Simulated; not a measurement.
# The stack of 2H-WSSe under 2H-MoSSe, shifted by a third of the diagonal between two gates, part 2 of 3

Aim: screening and gap of the neutral stack of 2H-WSSe under 2H-MoSSe, shifted by a third of the diagonal between oppositely charged gates.

Plane-wave DFT, PBE-D3(BJ), built-in PAW (the session's first sound run).

So far. Step 2 (Relaxing the slab): The lattice constant a goes from 3.250 to 3.219 Å.

## 3. Gated layer, displacement field 0, start network

The slab is cut off from its images along the normal. Two sheets of opposite charge stand for the gates, so the stack stays neutral in a displacement field; barriers ahead of the sheets keep electrons from leaking to them. The uncharged case sets the zero.

The cell differs from the one that the last finished run ended in (c 51.048 → 49.445 Å).

File input.yaml:

```yaml
crystal:
  lattice:
    - [3.2186085447, 0.0, 0.0]
    - [-1.6093042723, 2.7873967645, 0.0]
    - [0.0, 0.0, 49.4448132702]
  atoms:
    - { symbol: Se, position: [0.3333333333, 0.6666666667, 0.4044913648] }
    - { symbol: W, position: [0.0, 0.0, 0.439255698] }
    - { symbol: S, position: [0.3333333333, 0.6666666667, 0.4704024055] }
    - { symbol: Se, position: [0.6666666667, 0.3333333333, 0.5300029654] }
    - { symbol: Mo, position: [0.3333333333, 0.6666666667, 0.5645152973] }
    - { symbol: S, position: [0.6666666667, 0.3333333333, 0.5955086352] }
  periodic: [true, true, false]
  symmetry: { detect: true }
kpoints:
  mp_grid: { grid: [24, 24, 1] }
  band_path:
    path: [[0, 0, 0], [0.5, 0, 0], [0.33333333, 0.33333333, 0], [0, 0, 0]]
    npoints: 16
hamiltonian:
  xc: pbe
  dispersion: d3bj
scf:
  occupations: { method: fermi_dirac, width: 0.02585 }
  convergence: { dr2_threshold: 1.0e-10 }
output:
  forces: true
  eigenvalues: true
  dos: { projected: true, e_range: [-3, 3], de: 0.01 }
  write_potential: true
  write_density: true
  volumetric_format: npy
  elf: true
external_charges:
  - { charge: 0, barrier: 10, axis: 3, height: 32.945, sigma: 0.25 }
  - { charge: 0, barrier: 10, axis: 3, height: 16.5, sigma: 0.25 }
```

On the command line:

```
> dft run input.yaml --threads 4 --pin off --max-ram 6144MiB --backend cpu --events-out ev --progress --plain --runs-dir out
```

Numbers of over 12 decimals in the logs are rounded to 6 here.

The program printed:

```text
[...]
Crystal: 6 atoms, lattice volume = 443.596 Å³
Basis set: ecut = 420 eV, 8841 PW (Γ), exchange–correlation on 48×48×720 points (8 copies of the dense FFT grid, shifted against one another)
Bands: 44, of which v1, the nominal top of the filled ones, is band 36 counted from 1 (35 counted from 0)
Symmetry: 6 space group operations
[...]
k-points: 61 of 576 (time reversal used)
[...]
SCF iter   1: F=—  HF=-28089.760743 eV  |F-HF|=—  |Δ(HF+E_count)|=         —  Δρ=2.93e-3  dr2=1.58e-1  ethr=1.77e-3  ⟨swp⟩=18.6  Hψ=20380  notcnv=0  defer=6
[...]
SCF iter  15: F=-28089.764632 eV  HF=-28089.764632 eV  |F-HF|=5.06e-10  |Δ(HF+E_count)|=  9.93e-10  Δρ=6.81e-8  dr2=2.90e-11  ethr=1.00e-12  ⟨swp⟩=21.1  Hψ=23593  notcnv=0
SCF 1 converged in 15 iterations: F = -28089.764632 eV  dr2 = 2.90e-11
[...]
NSCF: frozen V_eff on 49 k-points
WARN: The output density's exchange-correlation potential varies sharply where the density is thin. Do not read a vacuum level from v_tot or v_xc, or from such a field of the output density. On a cell that repeats whose density bears no net charge and no dipole along the vacuum's axis use v_es (v_loc + v_h of the components); under efield.dipole_correction with no amplitude use v_es + v_field, which holds any externa [...]
SCF converged after 15 iterations
Free energy (F): -28089.764632 eV
[...]
Internal energy: -28089.764632 eV  (E = F + TS)
E sigma→0 (E₀):  -28089.764632 eV
Fermi energy:    -4.520826 eV
[...]
--- Forces (eV/Å), atoms and charges each counted from 1 ---
  atom   1  Se     0.00000000     0.00000000     0.00136315
  atom   2  W      0.00000000    -0.00000000     0.00553289
  atom   3  S     -0.00000000    -0.00000000     0.00000407
  atom   4  Se     0.00000000     0.00000000     0.00199922
  atom   5  Mo     0.00000000     0.00000000     0.00020540
  atom   6  S      0.00000000    -0.00000000    -0.00679539
  external charge   1     0.00000000     0.00000000     0.00425929
  external charge   2     0.00000000     0.00000000    -0.00656921
  max |Σ_I F_I| component, the external charges' with the atoms': 5.74e-7 eV/Å
--- Band table (eV; the first three rows and the last of 61) ---
  k-point 0: bands = [... 32 lower, -6.4521, -6.4521, -5.6460, -5.0502, -2.7420, -2.7420, -2.4619, -2.4619, ... 4 higher]
  k-point 1: bands = [... 32 lower, -6.4896, -6.4454, -5.6346, -5.0848, -2.7651, -2.7101, -2.5801, -2.4779, ... 4 higher]
  k-point 2: bands = [... 32 lower, -6.5908, -6.4365, -5.6255, -5.1917, -2.8872, -2.7860, -2.6976, -2.5825, ... 4 higher]
  k-point 60: bands = [... 32 lower, -7.8848, -7.4878, -5.6771, -5.3031, -3.8651, -3.6306, -2.7295, -2.5367, ... 4 higher]
```

Wall time 53 s (4 threads of Intel Xeon Platinum 8375C at 2.90GHz (Ice Lake), shared host); peak memory 1.6 GiB.

Reading the cycles: dr2 is the Hartree energy of the density residual (eV), the measure of convergence; HF is the Harris–Foulkes estimate of the energy, which meets the free energy F at convergence.

This step gave:

```yaml
gap_on_the_k_mesh: 1.107 eV
gap_along_the_path: 1.105 eV
smallest_direct_gap_along_the_path: 1.438 eV
gap_the_smaller_of_path_and_mesh: 1.105 eV
potential_beyond_the_upper_barrier_and_gate_less_the_barrier_from_the_fermi_level: 5.207 eV
```

Running mean over a fixed 2.6 Å (it still follows the layers) of the planar mean; beyond a gate it holds the 10 eV model barrier. The electron's electrostatic potential energy less the Fermi level by z:

z (Å), electron's electrostatic potential energy less the Fermi level (eV) and a bar from the least value:
```
        4       13.8 ############################
        5       13.8 ############################
        6       13.8 ############################
        7       13.8 ############################
        8       13.8 ############################
        9       13.8 ############################
       10       13.8 ############################
       11       13.8 ############################
       12       13.8 ############################
       13       13.8 ############################
       14       13.8 ############################
       15       13.7 ############################
       16       10.7 #########################
       17        6.9 #####################
       18        3.0 ################
       19       -0.7 ############
       20       -5.3 #######
       21      -10.8 #
       22      -11.7 
       23       -8.4 ####
       24       -2.3 ##########
       25       -0.8 ############
       26       -3.5 #########
       27       -9.8 ##
       28      -11.0 #
       29       -9.3 ###
       30       -2.0 ###########
       31        2.9 ################
       32        6.5 ####################
       33       10.4 #########################
       34       14.2 #############################
       35       15.2 ##############################
       36       15.2 ##############################
       37       15.2 ##############################
       38       15.2 ##############################
       39       15.2 ##############################
       40       15.2 ##############################
       41       15.2 ##############################
       42       15.2 ##############################
       43       15.2 ##############################
       44       15.2 ##############################
       45       15.2 ##############################
```

The density of states has structure finer than the step of the table below, so its rows give means over 0.2 eV, whole bins alone (the curve runs from -3 to 2.08 eV). Peaks (eV: height): -2.70: 8.78, -2.37: 8.87, -1.92: 8.28, 1.38: 9.43, 1.44: 10.5, 1.59: 13.0, 1.84: 10.7.

The density of states by energy, zero at the Fermi level of the run, which the smearing sets inside the gap; means over each step:

| energy (eV) | density of states (states/eV a cell) |
| --- | --- |
| -2.8 | 5.03 |
| -2.6 | 5.53 |
| -2.4 | 6.14 |
| -2.2 | 3.65 |
| -2.0 | 5.02 |
| -1.8 | 4.19 |
| -1.6 | 3.37 |
| -1.4 | 4.72 |
| -1.2 | 3.93 |
| -1.0 | 1.94 |
| -0.8 | 0.736 |
| -0.6 | 0.294 |
| -0.4 | 0 |
| -0.2 | 0 |
| 0.0 | 0 |
| 0.2 | 0 |
| 0.4 | 0 |
| 0.6 | 1.07 |
| 0.8 | 2.88 |
| 1.0 | 3.83 |
| 1.2 | 5.42 |
| 1.4 | 7.76 |
| 1.6 | 7.48 |
| 1.8 | 9.11 |

Projected DOS per atom over height of the atomic layer and energy from the Fermi level. Layers: Se W S Se Mo S from below.

Ten even steps from '_' (0.00 states/eV) to '@' (3.11 states/eV), each cell a mean:
```
..##..::##--
..##::::@@::
::@@....##..
..++__::%%..
..==__..==__
..==____..__
__..________
____________
____________
____________
____________
____________
________..__
________==..
__..__..**::
__::__..==::
..==........
..++..----..
__..__--::::
--::..==----
==--..==::--
----::::....
```
Columns: height of the atomic layer (Å) from 20 to 29.4 (not evenly spaced); rows upwards: energy from the Fermi level (eV) from -2.98 to 2.07.

The electronic bands at the labelled points (eV, zero at the Fermi level of the run, which the smearing sets inside the gap):

| point | band 33 | band 34 | band 35 | band 36 | band 37 | band 38 | band 39 | band 40 |
| --- | --- | --- | --- | --- | --- | --- | --- | --- |
| Γ | -1.93 | -1.93 | -1.13 | -0.53 | 1.78 | 1.78 | 2.06 | 2.06 |
| halfway | -2.28 | -2.17 | -1.87 | -1.46 | 0.83 | 1.30 | 1.35 | 1.62 |
| M | -2.13 | -2.09 | -1.47 | -1.41 | 1.40 | 1.59 | 1.78 | 1.87 |
| halfway | -3.07 | -2.73 | -1.51 | -1.01 | 1.24 | 1.30 | 2.03 | 2.15 |
| K | -3.36 | -2.97 | -1.16 | -0.78 | 0.66 | 0.89 | 1.79 | 1.98 |
| halfway | -2.51 | -1.96 | -1.87 | -1.38 | 0.58 | 1.02 | 1.47 | 1.59 |
| Γ | -1.93 | -1.93 | -1.13 | -0.53 | 1.78 | 1.78 | 2.06 | 2.06 |

ELF in the ca plane at fractional y = 0.667, with atoms of Se and S and Mo within 0.2 Å of it. It is the smooth field of the valence electrons, not physical close to the nuclei.

Ten even steps from '0' (0.00) to '9' (0.93), each cell a mean:
```
12333223322332101577776322467887531000000000
11233113312221001577776422467887631000000000
56776422235776410356664222246765310000000000
88877742258889850124442466424432100000000000
98535642367338981001223766732210000000000000
98425642367228982001224765742110000000000000
98767742268779961013432577523321000000000000
77777532236887620256663233246664310000000000
```
Columns run along c (16.0 Å, from fractional 0.39 to 0.71 of the cell), rows up along a (3.2 Å). Atoms in or near the plane, at fractional coordinates: Se at (0.40, 0.33), S at (0.47, 0.33), Mo at (0.56, 0.33).

Electrostatic potential energy in the ca plane at fractional y = 0.667, with atoms of Se and S and Mo within 0.2 Å of it. With pseudopotentials it is smooth inside the atoms' cores, unlike the true potential.

Ten even steps from '0' (-51 eV) to '9' (9 eV), each cell a mean:
```
99999988888888777765456777888876556777777667
99999988888888777765456777888876556777777667
99999988888887666666566766788877667765567777
99999988888876444467776423578887777520146778
99999988888875565457775121268888876200015788
99999988888875566457775122268888876200015788
99999988888876444467776322478888777410036788
99999988888887655666666666788887777654567777
```
Columns run along c (16.0 Å, from fractional 0.29 to 0.62 of the cell; values clipped at the 3rd and 97th percentile), rows up along a (3.2 Å). Atoms in or near the plane, at fractional coordinates: Se at (0.40, 0.33), S at (0.47, 0.33), Mo at (0.56, 0.33).

Valence density in the ca plane at fractional y = 0.667, with atoms of Se and S and Mo within 0.2 Å of it. It is the smooth field of the valence electrons, not physical close to the nuclei.

Ten steps, logarithmic in the rise over the least value, from '0' (0 e/Å³) to '9' (24 e/Å³), each cell a mean:
```
00000000000000011112321111000011222111112221
00000000000000011112321111000012222111112221
00000000000001122222222222100001222222222211
00000000000012355321112333210000111345532110
00000000000013699521113323321000012467652100
00000000000013799521113323321000012467652100
00000000000012466321112333310000111356532110
00000000000001222222222222100001122223222211
```
Columns run along c (16.0 Å, from fractional 0.29 to 0.62 of the cell), rows up along a (3.2 Å). Atoms in or near the plane, at fractional coordinates: Se at (0.40, 0.33), S at (0.47, 0.33), Mo at (0.56, 0.33).

The gap, the smaller of path and mesh, is 1.105 eV.

## 4. Gated layer, displacement field 1.81 V/nm

Edit input.yaml of step 3 so:

```diff
@@ -28,3 +28,2 @@
   eigenvalues: true
-  dos: { projected: true, e_range: [-3, 3], de: 0.01 }
   write_potential: true
@@ -32,5 +31,6 @@
   volumetric_format: npy
-  elf: true
 external_charges:
   - { charge: 0, barrier: 10, axis: 3, height: 32.945, sigma: 0.25 }
+  - { charge: -0.008972, axis: 3, height: 34.445, sigma: 0.5 }
   - { charge: 0, barrier: 10, axis: 3, height: 16.5, sigma: 0.25 }
+  - { charge: 0.008972, axis: 3, height: 15.0, sigma: 0.5 }
```

The program printed:

```text
[...]
Crystal: 6 atoms, lattice volume = 443.596 Å³
Basis set: ecut = 420 eV, 8841 PW (Γ), exchange–correlation on 48×48×720 points (8 copies of the dense FFT grid, shifted against one another)
Bands: 44, of which v1, the nominal top of the filled ones, is band 36 counted from 1 (35 counted from 0)
Symmetry: 6 space group operations
[...]
k-points: 61 of 576 (time reversal used)
[...]
SCF iter   1: F=—  HF=-28091.305962 eV  |F-HF|=—  |Δ(HF+E_count)|=         —  Δρ=3.17e-2  dr2=6.99e0  ethr=3.10e-3  ⟨swp⟩=19.0  Hψ=20844  notcnv=0
[...]
SCF iter  18: F=-28089.745687 eV  HF=-28089.745687 eV  |F-HF|=1.46e-10  |Δ(HF+E_count)|=  2.11e-10  Δρ=3.59e-8  dr2=1.06e-11  ethr=1.00e-12  ⟨swp⟩=9.7  Hψ=17320  notcnv=0
SCF 1 converged in 18 iterations: F = -28089.745687 eV  dr2 = 1.06e-11
[...]
SCF converged after 18 iterations
Free energy (F): -28089.745687 eV
[...]
Internal energy: -28089.745687 eV  (E = F + TS)
E sigma→0 (E₀):  -28089.745687 eV
Fermi energy:    -4.545560 eV
[...]
--- Forces (eV/Å), atoms and charges each counted from 1 ---
  atom   1  Se     0.00000000     0.00000000     0.00729758
  atom   2  W     -0.00000000    -0.00000000    -0.00741069
  atom   3  S     -0.00000000    -0.00000000     0.00921470
  atom   4  Se     0.00000000     0.00000000     0.01006837
  atom   5  Mo     0.00000000     0.00000000    -0.01636486
  atom   6  S     -0.00000000    -0.00000000     0.00067231
  external charge   1     0.00000000     0.00000000     0.00381647
  external charge   2     0.00000000     0.00000000    -0.00081196
  external charge   3     0.00000000     0.00000000    -0.00729343
  external charge   4     0.00000000     0.00000000     0.00081144
  max |Σ_I F_I| component, the external charges' with the atoms': 8.14e-8 eV/Å
--- Band table (eV; the first three rows and the last of 61) ---
  k-point 0: bands = [... 32 lower, -6.3958, -6.3958, -5.6400, -5.0348, -2.8179, -2.8179, -2.5554, -2.5554, ... 4 higher]
  k-point 1: bands = [... 32 lower, -6.4335, -6.4002, -5.6266, -5.0679, -2.8423, -2.7844, -2.6735, -2.5720, ... 4 higher]
  k-point 2: bands = [... 32 lower, -6.5353, -6.4125, -5.6182, -5.1677, -2.9835, -2.8596, -2.7734, -2.5379, ... 4 higher]
  k-point 60: bands = [... 32 lower, -7.9021, -7.4262, -5.7634, -5.2467, -3.9502, -3.5737, -2.7980, -2.4797, ... 4 higher]
```

Elapsed: 61 s, on 4 threads; peak memory 1.4 GiB.

Numbers from this step:

| Quantity | Value |
| --- | --- |
| gap on the k-mesh | 1.024 eV |
| gap along the path | 1.024 eV |
| smallest direct gap along the path | 1.297 eV |
| gap, the smaller of path and mesh | 1.024 eV |
| potential beyond the upper barrier and gate, less the barrier, from the Fermi level | 6.022 eV |

Electronic bands along the path, in eV, zero at the Fermi level of the run, which the smearing sets inside the gap:

| point | band 33 | band 34 | band 35 | band 36 | band 37 | band 38 | band 39 | band 40 |
| --- | --- | --- | --- | --- | --- | --- | --- | --- |
| Γ | -1.85 | -1.85 | -1.09 | -0.49 | 1.73 | 1.73 | 1.99 | 1.99 |
| halfway | -2.26 | -2.09 | -1.88 | -1.37 | 0.78 | 1.30 | 1.34 | 1.70 |
| M | -2.20 | -2.14 | -1.40 | -1.33 | 1.48 | 1.53 | 1.80 | 1.85 |
| halfway | -3.00 | -2.65 | -1.57 | -0.93 | 1.19 | 1.37 | 2.09 | 2.10 |
| K | -3.36 | -2.88 | -1.22 | -0.70 | 0.60 | 0.97 | 1.75 | 2.07 |
| halfway | -2.45 | -1.94 | -1.87 | -1.29 | 0.54 | 1.05 | 1.42 | 1.64 |
| Γ | -1.85 | -1.85 | -1.09 | -0.49 | 1.73 | 1.73 | 1.99 | 1.99 |

The gap, the smaller of path and mesh, is 1.024 eV.

## 5. Gated layer, displacement field -1.81 V/nm

Edit input.yaml of step 4 so:

```diff
@@ -33,4 +33,4 @@
   - { charge: 0, barrier: 10, axis: 3, height: 32.945, sigma: 0.25 }
-  - { charge: -0.008972, axis: 3, height: 34.445, sigma: 0.5 }
+  - { charge: 0.008972, axis: 3, height: 34.445, sigma: 0.5 }
   - { charge: 0, barrier: 10, axis: 3, height: 16.5, sigma: 0.25 }
-  - { charge: 0.008972, axis: 3, height: 15.0, sigma: 0.5 }
+  - { charge: -0.008972, axis: 3, height: 15.0, sigma: 0.5 }
```

The program printed:

```text
[...]
Crystal: 6 atoms, lattice volume = 443.596 Å³
Basis set: ecut = 420 eV, 8841 PW (Γ), exchange–correlation on 48×48×720 points (8 copies of the dense FFT grid, shifted against one another)
Bands: 44, of which v1, the nominal top of the filled ones, is band 36 counted from 1 (35 counted from 0)
Symmetry: 6 space group operations
[...]
k-points: 61 of 576 (time reversal used)
[...]
--- Band table (eV; the first three rows and the last of 61) ---
  k-point 0: bands = [... 32 lower, -6.5121, -6.5121, -5.6647, -5.0554, -2.6705, -2.6705, -2.4826, -2.4826, ... 4 higher]
  k-point 1: bands = [... 32 lower, -6.5495, -6.4939, -5.6554, -5.0909, -2.6927, -2.6403, -2.5344, -2.4868, ... 4 higher]
  k-point 2: bands = [... 32 lower, -6.6501, -6.4635, -5.6471, -5.2023, -2.7956, -2.7203, -2.6457, -2.6277, ... 4 higher]
  k-point 60: bands = [... 32 lower, -7.8515, -7.5525, -5.5934, -5.3633, -3.7825, -3.6912, -2.6692, -2.5976, ... 4 higher]
[key lines of the parts left out:]
SCF converged after 17 iterations
Free energy (F): -28089.770310 eV
Fermi energy:    -4.500095 eV
```

It took 58 s on 4 threads; peak memory 1.4 GiB.

The gap, the smaller of path and mesh, is 1.156 eV.

## 6. Gated layer, displacement field 3.62 V/nm

Edit input.yaml of step 5 so:

```diff
@@ -33,4 +33,4 @@
   - { charge: 0, barrier: 10, axis: 3, height: 32.945, sigma: 0.25 }
-  - { charge: 0.008972, axis: 3, height: 34.445, sigma: 0.5 }
+  - { charge: -0.017943, axis: 3, height: 34.445, sigma: 0.5 }
   - { charge: 0, barrier: 10, axis: 3, height: 16.5, sigma: 0.25 }
-  - { charge: -0.008972, axis: 3, height: 15.0, sigma: 0.5 }
+  - { charge: 0.017943, axis: 3, height: 15.0, sigma: 0.5 }
```

The program printed:

```text
[...]
Crystal: 6 atoms, lattice volume = 443.596 Å³
Basis set: ecut = 420 eV, 8841 PW (Γ), exchange–correlation on 48×48×720 points (8 copies of the dense FFT grid, shifted against one another)
Bands: 44, of which v1, the nominal top of the filled ones, is band 36 counted from 1 (35 counted from 0)
Symmetry: 6 space group operations
[...]
k-points: 61 of 576 (time reversal used)
[...]
--- Band table (eV; the first three rows and the last of 61) ---
  k-point 0: bands = [... 32 lower, -6.3435, -6.3435, -5.6454, -5.0108, -2.8973, -2.8973, -2.6510, -2.6510, ... 4 higher]
  k-point 1: bands = [... 32 lower, -6.3814, -6.3591, -5.6298, -5.0419, -2.9232, -2.8623, -2.7691, -2.6686, ... 4 higher]
  k-point 2: bands = [... 32 lower, -6.4838, -6.3934, -5.6221, -5.1337, -3.0833, -2.9368, -2.8535, -2.6302, ... 4 higher]
  k-point 60: bands = [... 32 lower, -7.9033, -7.3680, -5.8518, -5.1943, -4.0376, -3.5208, -2.8731, -2.4271, ... 4 higher]
[key lines of the parts left out:]
SCF converged after 18 iterations
Free energy (F): -28089.713500 eV
Fermi energy:    -4.571977 eV
```

Elapsed: 61 s, on 4 threads; peak memory 1.4 GiB; 4 min of CPU time.

Electronic bands along the path, in eV, zero at the Fermi level of the run, which the smearing sets inside the gap:

| point | band 33 | band 34 | band 35 | band 36 | band 37 | band 38 | band 39 | band 40 |
| --- | --- | --- | --- | --- | --- | --- | --- | --- |
| Γ | -1.77 | -1.77 | -1.07 | -0.44 | 1.67 | 1.67 | 1.92 | 1.92 |
| halfway | -2.26 | -2.02 | -1.87 | -1.28 | 0.73 | 1.24 | 1.37 | 1.77 |
| M | -2.26 | -2.18 | -1.32 | -1.24 | 1.46 | 1.57 | 1.74 | 1.93 |
| halfway | -2.93 | -2.56 | -1.63 | -0.85 | 1.13 | 1.44 | 2.02 | 2.15 |
| K | -3.33 | -2.80 | -1.28 | -0.62 | 0.53 | 1.05 | 1.70 | 2.14 |
| halfway | -2.39 | -1.98 | -1.81 | -1.20 | 0.48 | 1.09 | 1.36 | 1.69 |
| Γ | -1.77 | -1.77 | -1.07 | -0.44 | 1.67 | 1.67 | 1.92 | 1.92 |

The gap, the smaller of path and mesh, is 0.921 eV.

(Continued in part 3 of 3.)

[Logs are printed without paths, hosts, clocks, repeated set-up lines and the standing remarks that a program may print on its own settings, such as how far it seeks lower states.]

[Hosts, paths, dates, database ids (printed as entryN), source tags and the programs' standing remarks are cut or masked in the printed files.]

[Maps of the electrostatic potential energy from the program leave out the sawtooth potential of an applied field or a dipole correction, so their vacuum need not be flat; planar profiles and work functions include it.]
